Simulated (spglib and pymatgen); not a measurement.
# Cs2NaMoF6 in Fm-3m

Space group Fm-3m (No. 225); a = 8.8204 Å, b = 8.8204 Å, c = 8.8204 Å, α = 90.00°, β = 90.00°, γ = 90.00°

```
atom  site  symmetry       x       y       z
----  ----  --------  ------  ------  ------
Cs      8c      -43m  0.2500  0.2500  0.2500
Na      4b      m-3m  0.5000  0.5000  0.5000
Mo      4a      m-3m  0.0000  0.0000  0.0000
F      24e      4m.m  0.0000  0.0000  0.2349
```

Decompose the zone-centre vibrations into irreducible representations and say which are IR or Raman active.

Point group m-3m, 10 atoms in the primitive cell, 30 modes. Γ = A1g + Eg + T1g + 2T2g + 5T1u + T2u. Acoustic: T1u. IR active: 4T1u. Raman active: A1g + Eg + 2T2g. Silent: T1g + T2u. (Labels as in phonopy's character tables, standard setting.)

Structure: Materials Project mp-1110968, relaxed with DFT. (spglib and pymatgen; tolerance 0.01 Å.)
